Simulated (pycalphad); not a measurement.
Source of the numbers: pycalphad with the COST 507 light-alloy database (1999); pressure 1 atm. These are 1990s assessments: newer ones move some temperatures and phases. Diffusion is slow at the low end, where real alloys seldom reach equilibrium.

Question: How does the equilibrium phase assembly of Ti-37.07Al (wt.%) change on cooling from 2600 K to 500 K?

Answer: 
```tsv
T (K)	phases above	phases below
1773.8	liquid	hcp + liquid
1716.7	hcp + liquid	ALTI + hcp
1602.8	ALTI + hcp	ALTI
```
Changes were sought between steps of 75 K, so a narrower field can be missed.

Database names, with the compositions (at.%) that they take in these runs: ALTI: Al 51-54 Ti 46-49.
